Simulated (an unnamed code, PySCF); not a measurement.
Molecule: C₂H₂ClF₃, net charge 0, singlet state. 
Structure (B3LYP-D3(BJ)/def2-TZVP (unnamed code) minimum search):
```
C
F 1 1.3404
F 1 1.3404 2 107.98
F 1 1.3512 2 107.61 3 -115.90
C 1 1.5161 2 112.41 3 124.57
H 5 1.0865 1 108.64 2 59.01
H 5 1.0865 6 110.20 1 -118.91
Cl 5 1.7801 6 108.69 7 -119.02
```

PBE beside other levels, property by property. Valence correlation only, unless marked. UHF or UKS for open shells. Spin-orbit coupling is left out. Non-relativistic. Basis-set limits of correlation are two-point, X^-3; Hartree-Fock from the larger set. The bracket is a focal-point correction in the basis named. Rows marked 298 K are enthalpies with B3LYP-D3(BJ) harmonic zero-point and thermal terms. Atomisation energies are electronic, to ground-state atoms; the column to compare with has the core term from cc-pwCVTZ added, other frozen-core levels have none. Frequencies are from the unnamed code or PySCF. The coupled-cluster column (unnamed code) is a level with limits of its own: (a) RI-MP2/CBS(aug-cc-pV(T+d)Z,aug-cc-pV(Q+d)Z)+[CCSD(T)-MP2]/aug-cc-pV(T+d)Z; (b) RI-MP2/CBS(cc-pV(T+d)Z,cc-pV(Q+d)Z)+[CCSD(T)-MP2]/cc-pV(T+d)Z.

| property | PBE/def2-TZVPD (unnamed code) | wB97M-V/def2-TZVPD (unnamed code) | CCSD(T)/cc-pV(D+d)Z (unnamed code) | CCSD(T)/cc-pV(T+d)Z (unnamed code) | coupled cluster |
|---|---|---|---|---|---|
| C-Cl bond dissociation enthalpy, 298 K, to [CH2]C(F)(F)F + Cl atom (kcal/mol) | 83.2 | 84.0 | 75.7 | 80.1 | 83.9 (b) |
| C-C bond dissociation enthalpy, 298 K, to [CH2]Cl + F[C](F)F (kcal/mol) | 87.0 | 95.6 | 92.0 | 94.1 | 96.1 (a) |
| C-H bond dissociation enthalpy, 298 K, to FC(F)(F)[CH]Cl + H atom (kcal/mol) | 92.7 | 98.5 | 95.1 | 98.8 | 100.5 (b) |
| atomisation energy (kcal/mol) | 760.3 | 735.5 | 668.8 | 711.6 | 736.5 (a) |

As the rows show:
- C-Cl bond dissociation enthalpy, 298 K, to [CH2]C(F)(F)F + Cl atom: PBE lies 0.7 kcal/mol below coupled cluster.
- C-C bond dissociation enthalpy, 298 K, to [CH2]Cl + F[C](F)F: PBE lies 9.1 kcal/mol below coupled cluster.
- C-H bond dissociation enthalpy, 298 K, to FC(F)(F)[CH]Cl + H atom: PBE lies 7.8 kcal/mol below coupled cluster.
- atomisation energy: PBE lies 23.8 kcal/mol above coupled cluster.
